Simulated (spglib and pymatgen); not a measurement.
Space group R3m, hexagonal axes (No. 160); a = b = 4.533 Å, c = 22.200 Å, α = β = 90.00°, γ = 120.00°

| atom | site | symmetry | x | y | z |
|---|---|---|---|---|---|
| Zn | 3a | 3m | 0.0000 | 0.0000 | 0.5002 |
| Cd | 3a | 3m | 0.0000 | 0.0000 | 0.9994 |
| Te | 3a | 3m | 0.0000 | 0.0000 | 0.8703 |
| Te | 3a | 3m | 0.0000 | 0.0000 | 0.3801 |

**Question.** Describe the stacking of atomic layers parallel to (100) and the surface mesh of an ideal cut.

**Answer.** Surface mesh 4.533 Å × 22.200 Å, angle 90.0°, area 100.64 Å². The stacking repeats (up to a lateral shift) every 1.309 Å. Layers (atoms within 0.1 Å grouped), per mesh:

```csv
layer,height (Å),atoms,gap to next (Å)
1,0.00,Cd Te2 Zn,1.31
```

Coordinates from mp-1215406 of the Materials Project (computed, not measured). Analysis: spglib and pymatgen, 0.01 Å.
